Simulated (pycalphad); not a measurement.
**Phase fractions of Al-16.1Zn (at.%)**

CALPHAD calculation (pycalphad, COST 507 light-alloy database (1999)), 1 atm. The database dates from 1999; later assessments differ in places, in temperatures and in the compounds included. Amounts are mole fractions of atoms. Kinetics are ignored, which matters at the lower temperatures.

```
T (°C)  LIQUID  FCC_A1  HCP_ZN
------  ------  ------  ------
627      1.000       -       -
587      0.574   0.426       -
547      0.088   0.912       -
507          -   1.000       -
307          -   1.000       -
267          -   0.956   0.044
227          -       ?       ?
187          -   0.883   0.117
147          -   0.867   0.133
107          -   0.856   0.144
```

What belongs in the gaps?


- 227, FCC_A1: 0.909
- 227, HCP_ZN: 0.091

FCC_A1 is fcc; HCP_ZN is hcp (Zn).
